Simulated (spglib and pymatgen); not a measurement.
```
Eu2H6Ru
1.0
    0.00000     3.73967     3.73967
    3.73967     0.00000     3.73967
    3.73967     3.73967     0.00000
Eu H Ru
2 6 1
Cartesian
  5.60950   5.60950   5.60950
  1.86983   1.86983   1.86983
  3.73967   3.73967   5.75715
  3.73967   3.73967   1.72219
  5.75715   3.73967   3.73967
  1.72219   3.73967   3.73967
  3.73967   5.75715   3.73967
  3.73967   1.72219   3.73967
  0.00000   0.00000   0.00000
```

Task: Give the reciprocal lattice vectors (with 2π) and the volume of the Brillouin zone.

Result: rows in 1/Å:
```
-0.8401   0.8401   0.8401
 0.8401  -0.8401   0.8401
 0.8401   0.8401  -0.8401
```

Zone volume 2.371 Å⁻³.

Task: How many irreducible k-points remain of a Γ-centred 10×10×10 mesh, with time reversal?

Result: 47 of 1000.

Task: Which high-symmetry points and path would a band plot use?

Result: Several could match; the one computed here: the path of Hinuma et al. (seekpath, lattice type cF2): Γ–X, X–U, K–Γ, Γ–L, L–W, W–X.

```
point      k1      k2      k3
-----  ------  ------  ------
Γ      0.0000  0.0000  0.0000
X      0.5000  0.0000  0.5000
U      0.6250  0.2500  0.6250
K      0.3750  0.3750  0.7500
L      0.5000  0.5000  0.5000
W      0.5000  0.2500  0.7500
```

Coordinates from mp-634945 of the Materials Project (computed, not measured). By spglib and pymatgen, symprec 0.01 Å.
